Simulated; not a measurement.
## Convergence of a linear-scaling basis for generalised stacking fault on (110) of a LiCl-LiBr solid solution (56 atoms)

The cell holds 56 atoms: 28 Li, 10 Br and 18 Cl. Cell: a = 7.448 Å, b = 5.266 Å, c = 26.333 Å, α = 90.0°, β = 85.9°, γ = 90.0°. It derives from LiCl and LiBr. rock-salt LiCl (a = 5.2663 A), cell with z along [110], 2 x 1 x 7 periods; the third cell vector is tilted by 0.500 of 1/2[1-10] and lengthened by 0.2 A, so the cell holds one fault; displaced by a Gaussian of 0.01 A; 10 of 28 Cl sites given to Br at random (lattice constant by Vegard's rule between LiCl and LiBr). The structure's axis is c.

```yaml
method: Kohn-Sham DFT, PBE, PAW (set soft_2), plane waves (and 3 further levels or steps)
program: unnamed code
settings_of_one_run: cutoff 420 eV, 2×3×1 k-mesh, Fermi-Dirac occupations, smearing width 0.05 eV, threads 4, repeats 1×1×1
cost: 11 runs, 28 min in all on 4 threads of Arm Neoverse N1, shared host (the runs of this entry)
notes: The geometry was built by rule, was displaced at random and isn’t relaxed at this level: its force components are 0.50 eV/Å r.m.s. The host structure and its lattice constant were typed by rule, without a check against the phase diagram.
free_energy_per_atom: -947.9986 eV/atom
density: 2.63 g/cm³
pressure: 1.414 GPa
r_m_s_force_component: 0.5037 eV/Å
spacing_of_highest_filled_and_lowest_empty_level: 5.327 eV
wall_time_of_the_11_dft_runs: 28 min
```

Against plane waves at 420 eV, the forces differ by 0.13 meV/Å (0.027 %) with support functions medium, and by 0.042 meV/Å in the closest run (support functions high). At 56 atoms the fastest of the runs at a preset level, support functions low, takes roughly 1.3 times the time of plane waves (whose run also made extra analyses, so the like-for-like ratio is larger), in 15 SCF cycles against 7.

[Logs are printed without paths, hosts, clocks, repeated set-up lines and the standing remarks that a program may print on its own settings, such as how far it seeks lower states.]

[Hosts, paths, dates, database ids (printed as entryN), source tags and the programs' standing remarks are cut or masked in the printed files.]
